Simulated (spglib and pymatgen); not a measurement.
## Ho4MnS7 in Cm

Space group Cm (No. 8); a = 12.479 Å, b = 3.776 Å, c = 11.411 Å, α = γ = 90.00°, β = 105.01°

| atom | site | symmetry | x | y | z |
|---|---|---|---|---|---|
| Ho | 2a | m | 0.3070 | 0.0000 | 0.2045 |
| Ho | 2a | m | 0.1935 | 0.5000 | 0.8013 |
| Ho | 2a | m | 0.0004 | 0.0000 | 0.0057 |
| Ho | 2a | m | 0.3864 | 0.5000 | 0.5678 |
| Mn | 2a | m | 0.1148 | 0.0000 | 0.4214 |
| S | 2a | m | 0.2567 | 0.0000 | 0.6405 |
| S | 2a | m | 0.2330 | 0.5000 | 0.3531 |
| S | 2a | m | 0.1610 | 0.5000 | 0.0515 |
| S | 2a | m | 0.3405 | 0.0000 | 0.9481 |
| S | 2a | m | 0.4643 | 0.5000 | 0.2238 |
| S | 2a | m | 0.0378 | 0.0000 | 0.7852 |
| S | 2a | m | 0.0046 | 0.5000 | 0.4970 |

Task: Expand the sites to the full conventional cell.

Result: 24 atoms, in fractional coordinates:

| atom | x | y | z |
|---|---|---|---|
| Ho | 0.3070 | 0.0000 | 0.2045 |
| Ho | 0.8070 | 0.5000 | 0.2045 |
| Ho | 0.1935 | 0.5000 | 0.8013 |
| Ho | 0.6935 | 0.0000 | 0.8013 |
| Ho | 0.0004 | 0.0000 | 0.0057 |
| Ho | 0.5004 | 0.5000 | 0.0057 |
| Ho | 0.3864 | 0.5000 | 0.5678 |
| Ho | 0.8864 | 0.0000 | 0.5678 |
| Mn | 0.1148 | 0.0000 | 0.4214 |
| Mn | 0.6148 | 0.5000 | 0.4214 |
| S | 0.2567 | 0.0000 | 0.6405 |
| S | 0.7567 | 0.5000 | 0.6405 |
| S | 0.2330 | 0.5000 | 0.3531 |
| S | 0.7330 | 0.0000 | 0.3531 |
| S | 0.1610 | 0.5000 | 0.0515 |
| S | 0.6610 | 0.0000 | 0.0515 |
| S | 0.3405 | 0.0000 | 0.9481 |
| S | 0.8405 | 0.5000 | 0.9481 |
| S | 0.4643 | 0.5000 | 0.2238 |
| S | 0.9643 | 0.0000 | 0.2238 |
| S | 0.0378 | 0.0000 | 0.7852 |
| S | 0.5378 | 0.5000 | 0.7852 |
| S | 0.0046 | 0.5000 | 0.4970 |
| S | 0.5046 | 0.0000 | 0.4970 |

Coordinates from mp-1223970 of the Materials Project (computed, not measured). (spglib and pymatgen; tolerance 0.01 Å.)
